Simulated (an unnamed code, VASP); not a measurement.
# BiN in two plane-wave programs

One calculation is typed for both programs; each brings its own data sets. How far apart do they land? The cell is generated by rule, not measured, and may not be a known phase. The cell is taken from a series of runs on this material, whose earlier steps may have relaxed, scaled, displaced or heated it; both programs get it as it stands.

Main program and level: unnamed code; plane waves, with VASP 6.6.1 beside it; PBEsol.

## (1) The structure

The structure is orthorhombic, space group Pmmn (No. 59). Conventional cell: a = 3.625 Å, b = 4.406 Å, c = 4.864 Å, α = 90.00°, β = 90.00°, γ = 90.00°. Nearest to Bi lie 4 N at 2.23 to 2.36 Å. Nearest to N lie 4 Bi at 2.23 to 2.36 Å. Farther neighbours and most contacts between anions are not listed.

Structure file:

```xyz
4
Lattice="3.6254 0.0000 0.0000 0.0000 4.4057 0.0000 0.0000 0.0000 4.8643" Properties=species:S:1:pos:R:3 pbc="T T T"
Bi    1.8127    2.2028    1.0782
Bi    0.0000    0.0000    3.7860
N     1.8127    0.0000    0.2268
N     0.0000    2.2028    4.6375
```

## (2) VASP: relaxation of cell and atoms, PBEsol, pair 1

The relaxed volume is the usual yardstick between codes: in a stiff, nearly cubic crystal its relative difference is about their pressure difference at one cell divided by the bulk modulus.

Lines of VASP's logs that name or quote its potential files are left out.

Contents of INCAR:

```
SYSTEM = BiN
PREC = Accurate
ENCUT = 600
EDIFF = 1E-07
NELM = 120
ISMEAR = 0
SIGMA = 0.02
LREAL = .FALSE.
ALGO = Normal
GGA = PS
NBANDS = 26
LORBIT = 11
LWAVE = .FALSE.
LCHARG = .FALSE.
ISIF = 3
IBRION = 2
NSW = 80
EDIFFG = -0.005
LASPH = .TRUE.
GGA_COMPAT = .FALSE.
NELMIN = 4
EFERMI = MIDGAP
KPAR = 2
```

Contents of POSCAR:

```
BiN
1.0
    3.6254310000      0.0000000000      0.0000000000
    0.0000000000      4.4056870000      0.0000000000
    0.0000000000      0.0000000000      4.8642690000
Bi N
2 2
Direct
    0.5000001379      0.5000001135      0.2216618777
    0.0000001379      0.0000001135      0.7783381223
    0.5000001379      0.0000001135      0.0466187211
    0.0000001379      0.5000001135      0.9533812789
```

Contents of KPOINTS:

```
Automatic mesh
0
Gamma
8 8 6
0 0 0
```

PAW data sets: Bi_d and N (PBE family, release 64).

Run with:

```console
mpirun -np 2 vasp_std
```

Numbers of over 12 decimals in the logs are rounded to 6 here.

Log:

```text
[banner, memory and clock lines left out]
running    2 mpi-ranks, on    1 nodes
 distrk:  each k-point on    1 cores,    2 groups
 distr:  one band on    1 cores,    1 groups

 POSCAR found type information on POSCAR BiN
 POSCAR found :  2 types and       4 ions
|                                                                             |
|               ----> ADVICE to this user running VASP <----                  |
|                                                                             |
|     You enforced a specific xc type in the INCAR file but a different       |
|     [... a line on the potential file left out ...]
|     I HOPE YOU KNOW WHAT YOU ARE DOING!                                     |
|                                                                             |

 LDA part: xc-table for (Slater+PW92), standard interpolation
 POSCAR, INCAR and KPOINTS ok, starting setup
 FFT: planning ... GRIDC
 FFT: planning ... GRID_SOFT
 FFT: planning ... GRID
 WAVECAR not read
 entering main loop
       N       E                     dE             d eps       ncg     rms          rms(c)
DAV:   1     0.461841997163E+03    0.46184E+03   -0.22860E+04  5200   0.207E+03
DAV:   2     0.328408659935E+02   -0.42900E+03   -0.41951E+03  5356   0.523E+02
DAV:   3    -0.255694898530E+02   -0.58410E+02   -0.56910E+02  6612   0.191E+02
DAV:   4    -0.283290047569E+02   -0.27595E+01   -0.27460E+01  5884   0.426E+01
DAV:   5    -0.284288577853E+02   -0.99853E-01   -0.99771E-01  7402   0.829E+00    0.120E+01
DAV:   6    -0.239378408950E+02    0.44910E+01   -0.34161E+01  7014   0.376E+01    0.527E+00
DAV:   7    -0.236987161068E+02    0.23912E+00   -0.39852E+00  5614   0.111E+01    0.284E+00
DAV:   8    -0.236759810040E+02    0.22735E-01   -0.40285E-01  6244   0.364E+00    0.117E+00
DAV:   9    -0.236587759362E+02    0.17205E-01   -0.63210E-02  5852   0.154E+00    0.254E-01
DAV:  10    -0.236591692077E+02   -0.39327E-03   -0.98451E-03  6420   0.673E-01    0.171E-01
DAV:  11    -0.236589298026E+02    0.23941E-03   -0.14303E-03  7212   0.282E-01    0.266E-02
DAV:  12    -0.236589340510E+02   -0.42484E-05   -0.25062E-04  5796   0.818E-02    0.954E-03
DAV:  13    -0.236589341370E+02   -0.86045E-07   -0.14477E-05  6616   0.379E-02    0.999E-03
DAV:  14    -0.236589333585E+02    0.77854E-06   -0.22214E-06  6264   0.117E-02    0.223E-03
DAV:  15    -0.236589330237E+02    0.33479E-06   -0.24412E-07  4246   0.366E-03    0.899E-04
DAV:  16    -0.236589329948E+02    0.28880E-07   -0.35664E-08  2744   0.159E-03
   1 F= -.23658933E+02 E0= -.23658933E+02  d E =-.236589E+02
[... from here on, the cycles between the ionic steps are left out ...]
   2 F= -.23658968E+02 E0= -.23658968E+02  d E =-.353507E-04
   3 F= -.23659003E+02 E0= -.23659003E+02  d E =-.696647E-04
   4 F= -.23659073E+02 E0= -.23659073E+02  d E =-.699155E-04
   5 F= -.23659217E+02 E0= -.23659217E+02  d E =-.213879E-03
   6 F= -.23659186E+02 E0= -.23659186E+02  d E =-.183795E-03
   7 F= -.23659255E+02 E0= -.23659255E+02  d E =-.252752E-03
   8 F= -.23659330E+02 E0= -.23659330E+02  d E =-.747957E-04
   9 F= -.23659391E+02 E0= -.23659391E+02  d E =-.135296E-03
  10 F= -.23659391E+02 E0= -.23659391E+02  d E =-.135653E-03
  11 F= -.23659382E+02 E0= -.23659382E+02  d E =0.941217E-05
 trial-energy change:    0.000009  1 .order    0.000009   -0.000031    0.000049
 step:   0.4755(harm=  0.4755)  dis= 0.00025  next Energy=   -23.659397 (dE=-0.604E-05)
 bond charge predicted
       N       E                     dE             d eps       ncg     rms          rms(c)
DAV:   1    -0.236594618347E+02   -0.80150E-04   -0.59813E-03  7720   0.774E-01    0.491E-02
DAV:   2    -0.236594128800E+02    0.48955E-04   -0.23662E-04  6870   0.194E-01    0.242E-02
DAV:   3    -0.236593957767E+02    0.17103E-04   -0.61069E-05  6922   0.111E-01    0.487E-03
DAV:   4    -0.236593965375E+02   -0.76088E-06   -0.72438E-06  6216   0.252E-02    0.230E-03
DAV:   5    -0.236593968696E+02   -0.33202E-06   -0.45519E-07  5700   0.664E-03    0.792E-04
DAV:   6    -0.236593969752E+02   -0.10562E-06   -0.72448E-08  2672   0.307E-03    0.314E-04
DAV:   7    -0.236593969948E+02   -0.19610E-07   -0.30674E-08  2632   0.229E-03
  12 F= -.23659397E+02 E0= -.23659397E+02  d E =-.593099E-05
 curvature:  -0.40 expect dE=-0.245E-06 dE for cont linesearch -0.105E-08
 trial: gam= 0.03913 g(F)=  0.341E-06 g(S)=  0.263E-06 ort = 0.336E-06 (trialstep = 0.108E+01)
 search vector abs. value=  0.697E-06
 reached required accuracy - stopping structural energy minimisation
```

From OUTCAR (step 2):

```text
ion  position               nearest neighbor table
   1  0.500  0.500  0.222-   4 2.23   4 2.23   3 2.36   3 2.36   2 3.58   2 3.58   2 3.58   2 3.58

  LATTYP: Found a simple orthorhombic cell.
 ALAT       =     3.6254310000
 B/A-ratio  =     1.2152174459
 C/A-ratio  =     1.3417077859

 Subroutine GETGRP returns: Found  8 space group operations
 (whereof  4 operations were pure point group operations)

The static configuration has the point symmetry C_2v.
 The point group associated with its full space group is D_2h.

 Found    100 irreducible k-points:

   k-points           NKPTS =    100   k-points in BZ     NKDIM =    100   number of bands    NBANDS=     26

   dimension x,y,z NGX =    30 NGY =   36 NGZ =   40
   dimension x,y,z NGXF=    60 NGYF=   72 NGZF=   80

   ENCUT  =  600.0 eV  44.10 Ry    6.64 a.u.   7.24  8.80  9.72*2*pi/ulx,y,z

   NELECT =      40.0000    total number of electrons

 k-points in reciprocal lattice and weights: Automatic mesh
   0.00000000  0.00000000  0.00000000       0.003
   0.12500000  0.00000000  0.00000000       0.005
   0.25000000  0.00000000  0.00000000       0.005
   0.37500000  0.00000000  0.00000000       0.005
   0.50000000  0.00000000  0.00000000       0.003
   0.00000000  0.12500000  0.00000000       0.005
   0.12500000  0.12500000  0.00000000       0.010
   0.25000000  0.12500000  0.00000000       0.010
   0.37500000  0.12500000  0.00000000       0.010
[...]
0.37500000  0.50000000  0.50000000       0.005
   0.50000000  0.50000000  0.50000000       0.003

 average (electrostatic) potential at core
       1-103.6006       2-103.6005       3 -61.1771       4 -61.1771

 E-fermi :   6.7282

 k-point     1 :       0.0000    0.0000    0.0000
  band No.  band energies     occupation
    ...
     16       2.6609      2.00000
     17       4.9158      2.00000
     18       5.3351      2.00000
     19       5.5224      2.00000
     20       6.1771      2.00000
     21       8.9364      0.00000
     22       9.6040      0.00000
     23      10.8720      0.00000
     24      11.1809      0.00000
     25      12.1034      0.00000
    ...

 k-point     2 :       0.1250    0.0000    0.0000
  band No.  band energies     occupation
    ...
     16       2.4247      2.00000
     17       4.5964      2.00000
     18       5.1402      2.00000
     19       5.2089      2.00000
     20       6.4151      2.00000
     21       9.1390      0.00000
     22       9.9526      0.00000
     23      10.9716      0.00000
     24      11.3506      0.00000
     25      11.4938      0.00000
    ...

 k-point     3 :       0.2500    0.0000    0.0000
  band No.  band energies     occupation
    ...
     16       2.2189      2.00000
     17       3.9690      2.00000
     18       4.5965      2.00000
     19       4.6972      2.00000
     20       6.5287      2.00000
     21       8.8903      0.00000
     22       9.3714      0.00000
     23      11.2642      0.00000
     24      11.7242      0.00000
     25      11.8082      0.00000
    ...

  Total       -0.0039237     -0.0006302     -0.0024552      0.0000000      0.0000000      0.0000000
  in kB       -0.0814767     -0.0130862     -0.0509824      0.0000000      0.0000000      0.0000000
  external PRESSURE =      -0.0485151 kB  Pullay stress =       0.0000000 kB

  energy-cutoff  :      600.00
  volume of cell :       77.16
      direct lattice vectors                 reciprocal lattice vectors
     3.622875371  0.000000000  0.000000000     0.276023848  0.000000000  0.000000000
     0.000000000  4.417065234  0.000000000     0.000000000  0.226394664  0.000000000
     0.000000000  0.000000000  4.821500359     0.000000000  0.000000000  0.207404319

 POSITION                                       TOTAL-FORCE (eV/Angst)
 -----------------------------------------------------------------------------------
      1.81144      2.20853      1.07702         0.000000      0.000000      0.001793
      0.00000      0.00000      3.74448         0.000000      0.000000     -0.001793
      1.81144      0.00000      0.23171         0.000000      0.000000     -0.000570
      0.00000      2.20853      4.58980         0.000000      0.000000      0.000570
 -----------------------------------------------------------------------------------
    total drift:                               -0.001330     -0.001219      0.000936

  FREE ENERGIE OF THE ION-ELECTRON SYSTEM (eV)
  ---------------------------------------------------
  free  energy   TOTEN  =       -23.6593969948 eV

  energy  without entropy=      -23.6593969948  energy(sigma->0) =      -23.65939699

 reached required accuracy - stopping structural energy minimisation

 total charge
# of ion       s       p       d       tot
------------------------------------------
    1        1.510   1.224  10.016  12.749
    2        1.510   1.224  10.016  12.749
    3        1.275   2.331   0.000   3.606
    4        1.275   2.331   0.000   3.606
--------------------------------------------------
tot          5.569   7.109  20.033  32.711

[... 3 further parts left out ...]
```

## (3) the unnamed code: relaxation of cell and atoms, PBEsol, pair 1

The unnamed code runs on its default PAW (the set named soft_2) files.

The same cell, functional, mesh and smearing now go to the unnamed code, which takes its cutoff from its data sets.

Contents of input.yaml:

```yaml
crystal:
  lattice:
    - [3.6254312859, 0.0, 0.0]
    - [0.0, 4.4056871703, 0.0]
    - [0.0, 0.0, 4.8642690169]
  atoms:
    - { symbol: Bi, position: [0.5, 0.5, 0.2216618741] }
    - { symbol: Bi, position: [0.0, 0.0, 0.7783381259] }
    - { symbol: "N", position: [0.5, 0.0, 0.0466186889] }
    - { symbol: "N", position: [0.0, 0.5, 0.9533813111] }
kpoints:
  mp_grid: { grid: [8, 8, 6] }
hamiltonian:
  xc: pbesol
scf:
  occupations: { method: gaussian, width: 0.02 }
output:
  forces: true
  stress: true
  eigenvalues: true
relax:
  adjacent_minimum: "off"
  f_tol: 0.001
  max_steps: 60
  cell: { stress_tol: 0.01 }
```

Run with:

```console
dft run input.yaml --threads 4 --pin off --max-ram 7168MiB --backend cpu --events-out ev --progress --plain --runs-dir out
```

Log:

```text
Engine: dft, aarch64-unknown-linux-gnu
Pseudopotentials: kind: paw
Pseudopotential: Bi, paw, valence charge 15, recommended cutoff 420 eV (normal), Bi.paw
Pseudopotential: N, paw, valence charge 5, recommended cutoff 420 eV (normal), N.paw
Functional definition: PBEsol
  exchange = pbesol_x
  correlation = pbesol_c
Crystal: 4 atoms, lattice volume = 77.695 Å³
Basis set: ecut = 420 eV, 1527 PW (Γ), exchange–correlation on 50×60×72 points (8 copies of the dense FFT grid, shifted against one another)
Bands: 24, of which v1, the nominal top of the filled ones, is band 20 counted from 1 (19 counted from 0)
Symmetry: 8 space group operations
Space group: Pmmn (ITA 59), of the structure as read, at distance tolerance 4.3e-5 Å
k-points: 100 of 384
Non-local potential: Bi, projectors of the file, l = 0: 2, l = 1: 2, l = 2: 2, l = 3: 2
Non-local potential: N, projectors of the file, l = 0: 2, l = 1: 2, l = 2: 1
PAW form: soft (Blöchl's): semilocal exchange-correlation on the pseudo side does not see the compensation charge
PAW frozen core: Bi, regenerated for the run's functional, and the local potential with it (the file was generated under x = pbe(κ = 0.804, μ = 0.219515), c = pbe(β = 0.066725))
PAW frozen core: N, regenerated for the run's functional, and the local potential with it (the file was generated under x = pbe(κ = 0.804, μ = 0.219515), c = pbe(β = 0.066725))
PAW one-centre angular grid: Bi, 590 points (default); XC on 64 Gauss nodes
PAW one-centre angular grid: N, 110 points (default); XC on 64 Gauss nodes
Initial density: superposition of atomic densities (neutral atoms: chi_scale 0, normalization atom), corrected by the library's trained network
Initial wavefunctions: pseudopotential atomic-orbital guess
Functional: x = pbesol(κ = 0.804, μ = 0.123457), c = pbesol(β = 0.046)
SCF iter   1: F=—  HF=-25238.821649 eV  |F-HF|=—  |Δ(HF+E_count)|=         —  Δρ=1.17e-2  dr2=1.43e-1  ethr=1.77e-3  ⟨swp⟩=6.4  Hψ=11472  notcnv=0
preconditioner: auto → Resta (q_TF=auto, 2.443 Å⁻¹)  ε∞=3.3  [insulator: Δε(μ)=0.160 eV  Ē_g=17.715 eV  σ=0.020 eV  W_gap=1.00  n_scr=18 (ndim 8)  ℏωp=26.6 eV  f_vac=0.010  D(μ)=0.00/eV (n_scr^D=0)  ε∞_Penn≈3.3]
SCF iter   2: F=—  HF=-25238.799218 eV  |F-HF|=—  |Δ(HF+E_count)|=   2.24e-2  Δρ=5.34e-3  dr2=2.35e-2  ethr=3.59e-4  ⟨swp⟩=2.1  Hψ=4169  notcnv=0
SCF iter   3: F=—  HF=-25238.794596 eV  |F-HF|=—  |Δ(HF+E_count)|=   4.62e-3  Δρ=1.32e-3  dr2=8.98e-4  ethr=5.88e-5  ⟨swp⟩=2.0  Hψ=3468  notcnv=0
SCF iter   4: F=—  HF=-25238.794581 eV  |F-HF|=—  |Δ(HF+E_count)|=   1.54e-5  Δρ=1.97e-4  dr2=3.42e-5  ethr=2.24e-6  ⟨swp⟩=2.5  Hψ=4435  notcnv=0
SCF iter   5: F=—  HF=-25238.794582 eV  |F-HF|=—  |Δ(HF+E_count)|=   1.17e-6  Δρ=4.81e-5  dr2=1.81e-6  ethr=8.54e-8  ⟨swp⟩=2.0  Hψ=3268  notcnv=0
SCF iter   6: F=—  HF=-25238.794582 eV  |F-HF|=—  |Δ(HF+E_count)|=   3.95e-7  Δρ=1.65e-5  dr2=1.85e-7  ethr=4.51e-9  ⟨swp⟩=2.3  Hψ=4335  notcnv=0
SCF iter   7: F=-25238.794583 eV  HF=-25238.794583 eV  |F-HF|=2.76e-10  |Δ(HF+E_count)|=   1.52e-7  Δρ=2.60e-6  dr2=6.59e-9  ethr=2.50e-10  ⟨swp⟩=6.0  Hψ=10986  notcnv=0
SCF 1 converged in 7 iterations: F = -25238.794583 eV  dr2 = 6.59e-9
  greatest PAW one-centre occupation: 0.991 electrons in one spin orbital (limit 2), on the Bi atom at site 1 (counted from 0), in its partial waves of l = 2
relax step   1: F+E_penalty+E_count = -25238.79458258 eV  Δ(F+E_penalty+E_count) = +0.000e0 eV  max|allowed force component| = 4.469e-3 eV/Å  Δτ_max = 0.0000 Å  P = -0.001 GPa  Ω = 77.695 Å³  (7 SCF iters, dr2 threshold 1.00e-7 eV, accepted)
[...]
relax step   4: F+E_penalty+E_count = -25238.79468230 eV  Δ(F+E_penalty+E_count) = -7.840e-5 eV  max|allowed force component| = 1.627e-3 eV/Å  Δτ_max = 0.0011 Å  P = -0.013 GPa  Ω = 77.653 Å³  energy of the carried Pulay correction = +7.341e-5 eV  (6 SCF iters, dr2 threshold 2.15e-9 eV, accepted)
[...]
relax step   5: F+E_penalty+E_count = -25238.79476072 eV  Δ(F+E_penalty+E_count) = -7.842e-5 eV  max|allowed force component| = 3.323e-5 eV/Å  Δτ_max = 0.0006 Å  P = +0.000 GPa  Ω = 77.611 Å³  energy of the carried Pulay correction = +1.487e-4 eV  (6 SCF iters, dr2 threshold 9.91e-10 eV, accepted)
[...]
relax step   6: F+E_penalty+E_count = -25238.79465641 eV  Δ(F+E_penalty+E_count) = +1.043e-4 eV  max|allowed force component| = 3.405e-5 eV/Å  Δτ_max = 0.0000 Å  P = -0.002 GPa  Ω = 77.611 Å³  stress off target by 3.63e-3 GPa  SCF on the basis re-selected at this cell (its energy is not comparable with the rows above)  (9 SCF iters)
basis re-selected at this cell: Δ(F+E_penalty+E_count) = +1.043e-4 eV, ΔP = -0.002 GPa vs the last step (what re-selecting the basis moved, of the pressure what is left beyond the Pulay correction that the steps carried, after the strain that the cell walked since its last selection, with what the two solves' SCF thresholds leave and, on support functions, any second-order correction that the steps lacked; it is no m [...]
SCF converged after 9 iterations
Free energy (F): -25238.794656 eV
Harris-Foulkes:  -25238.794656 eV  (|F-HF|=3.64e-12)
Internal energy: -25238.794656 eV  (E = F + TS)
E sigma→0 (E₀):  -25238.794656 eV
Fermi energy:    10.298664 eV
--- Per-component energies (eV) ---
  E_band       = -163.166307
  E_kinetic    = 861.682278
  E_local      = -3498.859759  (includes V_loc(G=0)·N_el)
  E_nonlocal   = 1222.556131
  E_hartree    = 1153.041145
  E_xc         = -417.610287
  E_vxc        = -437.874655  (∫ρ·V_xc dr)
  E_paw        = -21266.552519  (= ΣΔE_a)
  E_vpaw       = -616.751853  (= ΣTr[D̂ρ^β])
  E_aug_tail   = -0.000739  (compensation charges beyond the density's cutoff)
  E_ewald      = -3293.286609
  E_core_change = 0.235702  (= ΣΔE_core)
  E_smearing   = -0.000000  (= −TS)
  E_closure    = 0.000000  (closes the sum)
  Σ components = -25238.794656   (vs F -25238.794656, Δ=0.00e0)
--- Forces (eV/Å), atoms counted from 1 ---
  atom   1  Bi     0.00000000     0.00000000    -0.00000749
  atom   2  Bi    -0.00000000    -0.00000000     0.00000749
  atom   3  N      0.00000000     0.00000000     0.00003405
  atom   4  N     -0.00000000    -0.00000000    -0.00003405
  max |Σ_I F_I| component: 0.00e0 eV/Å
--- Stress (GPa, compression-positive) ---
       -0.003092       0.000000      -0.000000
        0.000000       0.000495      -0.000000
       -0.000000      -0.000000      -0.003628
  P = ⅓ Tr σ = -0.0021 GPa (-0.021 kbar)
--- Band table (eV; the first three rows and the last of 100) ---
  k-point 0: bands = [... 16 lower, 8.5007, 8.9021, 9.0931, 9.7748, 12.4856, 13.1390, 14.4703, 14.7103]
  k-point 1: bands = [... 16 lower, 8.5031, 8.8156, 9.0984, 9.9242, 11.6819, 13.3922, 13.5197, 14.8505]
  k-point 2: bands = [... 16 lower, 8.6218, 8.6957, 9.1072, 10.2142, 10.5160, 12.6699, 13.5327, 14.0710]
  k-point 99: bands = [... 16 lower, 6.8004, 6.8004, 10.1303, 10.1303, 13.7019, 13.7019, 14.2210, 14.2210]
--- Relaxed structure (5 steps of the walk, 4 accepted, 1 SCFs on fresh bases) ---
  F+E_penalty+E_count = -25238.79465641 eV   max|allowed force component| = 3.405e-5 eV/Å   (the final SCF, on the basis selected at the relaxed cell)
  cell:  # Å, volume = 77.6105 Å³
    - [3.623976, 0.0, 0.0]
    - [0.0, 4.410144, 0.0]
    - [0.0, 0.0, 4.856042]
  atoms:
    - { symbol: Bi, position: [0.5, 0.500000, 0.221783] }
    - { symbol: Bi, position: [0.0, 0.0, 0.778217] }
    - { symbol: N, position: [0.5, 0.0, 0.047093] }
    - { symbol: N, position: [0.0, 0.500000, 0.952907] }
```

Elapsed: 19 s, on 4 threads of Arm Neoverse V1, shared host; peak memory 0.49 GiB.

## (4) Comparison

Known differences besides the potentials themselves: the cutoff is 420 eV in the unnamed code and 600 eV in VASP; the unnamed code makes its cores anew for this functional, VASP keeps those of its PBE data sets; the unnamed code adds a Pulay correction to the stress that steers its cell, VASP none. Total energies have different zeros and are not compared.

Both answers:

```
                                         quantity  unnamed  VASP  difference
                                      volume (Å³)   77.61  77.16     +0.59 %
edge a after relaxation, in the typed setting (Å)   3.624  3.623     +0.03 %
edge b after relaxation, in the typed setting (Å)   4.410  4.417     -0.16 %
edge c after relaxation, in the typed setting (Å)   4.856  4.822     +0.72 %
```

(Part 1 of 2 ends here.)

[Lines on the potential files, build, host, timing and source positions are cut from VASP's logs without a mark.]

[Logs are printed without paths, hosts, clocks, repeated set-up lines and the standing remarks that a program may print on its own settings, such as how far it seeks lower states.]

[Hosts, paths, dates, database ids (printed as entryN), source tags and the programs' standing remarks are cut or masked in the printed files.]

[VASP runs that did not converge can be left out without a line of their own.]
